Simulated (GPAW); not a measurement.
Worked example: self-consistent single point of TlCl (Pm-3m, 2 atoms in the cell) in GPAW.

Level of theory: PBE, GPAW PAW datasets PBE (gpaw-data 1.0.1) (plane waves; GPAW 25.7.0).

The change in words: lattice scaled by 0.98. Reference geometry:
```xyz
2
Lattice="3.8400 0.0000 0.0000 0.0000 3.8400 0.0000 0.0000 0.0000 3.8400" Properties=species:S:1:pos:R:3 pbc="T T T"
Tl     0.0000     0.0000     0.0000
Cl     1.9200     1.9200     1.9200
```

Reference input (self-consistent single point, DFT PBE, plane waves, GPAW PAW datasets PBE (gpaw-data 1.0.1)): mode = pw; ecut = 550 eV; xc = PBE; kpts = 7 7 7; mesh shift (steps) = 0 0 0; occupations.name = fermi-dirac; occupations.width = 0.02 eV; nbands = -4; convergence.bands = -2; symmetry.symmorphic = false; symmetry.tolerance = 0.0005; maxiter = 150. This run's input differs from it in these lines:

```diff
@@ -5,5 +5,5 @@
 atoms = Atoms(['Tl', 'Cl'],
-              cell=[[3.840000, 0.000000, 0.000000],
-                    [0.000000, 3.840000, 0.000000],
-                    [0.000000, 0.000000, 3.840000]],
+              cell=[[3.763200, 0.000000, 0.000000],
+                    [0.000000, 3.763200, 0.000000],
+                    [0.000000, 0.000000, 3.763200]],
               scaled_positions=[[0.000000, 0.000000, 0.000000],
```

Output (repeated stretches shortened):

```
     iter     time        total  log10-change:
                         energy   eigst   dens
iter:   1 --:--:--    -6.499024   +0.07
iter:   2 --:--:--    -6.435393   -0.87  -1.33
iter:   3 --:--:--    -6.208885   -1.54  -1.38
iter:   4 --:--:--    -6.196778   -1.94  -1.67
iter:   5 --:--:--    -6.191945   -3.03  -1.82
iter:   6 --:--:--    -6.191021c  -3.55  -2.46
iter:   7 --:--:--    -6.191021c  -4.67  -2.77
iter:   8 --:--:--    -6.191138c  -4.55  -2.72
iter:   9 --:--:--    -6.191135c  -5.43  -3.50
iter:  10 --:--:--    -6.191129c  -6.60  -3.98
iter:  11 --:--:--    -6.191124c  -6.04  -4.04c
iter:  12 --:--:--    -6.191124c  -7.85c -4.35c
Converged after 12 iterations.

Dipole moment: (-0.000000, 0.000000, -0.000000) |e|*Ang

Energy contributions relative to reference atoms: (reference = -562599.929667)

Kinetic:        +14.580469
Potential:      -14.520019
External:        +0.000000
XC:              -6.308499
Entropy (-ST):   -0.000000
Local:           +0.056924
SIC:             +0.000000
--------------------------
Free energy:     -6.191124
Extrapolated:    -6.191124

Showing only first 2 kpts
 Kpt  Band  Eigenvalues  Occupancy
  0     8      2.15628    2.00000
  0     9      2.15628    2.00000
  0    10     11.60068    0.00000
  0    11     11.94704    0.00000

  1     8      2.24291    2.00000
  1     9      2.37707    2.00000
  1    10      9.98666    0.00000
  1    11     11.65837    0.00000

Fermi level: 4.76278

Gap: 2.416 eV
Transition (v -> c):
  (s=0, k=10, n=9, [0.43, 0.00, 0.00]) -> (s=0, k=10, n=10, [0.43, 0.00, 0.00])
No difference between direct/indirect transitions
Energy (eV): -6.191124

Forces in eV/Ang:
  0 Tl    0.00000    0.00000    0.00000
  1 Cl   -0.00000   -0.00000    0.00000

Stress tensor:
    -0.017726    -0.000000     0.000000
    -0.000000    -0.017726     0.000000
     0.000000     0.000000    -0.017726
Stress (GPa, Voigt): [-2.8399 -2.8399 -2.8399  0.      0.     -0.    ]
```

The run converged in 12 iterations. GPAW prints stress with tension positive. Against the reference run the free energy rises by 20.6 meV/atom, the pressure goes from 0.93 to 2.84 GPa and the gap on the mesh goes from 2.500 to 2.416 eV.

The starting cell has typed, rounded lattice constants, without a prior relaxation at this level. For this run, on top of that: lattice scaled by 0.98. Spin-orbit coupling is off.
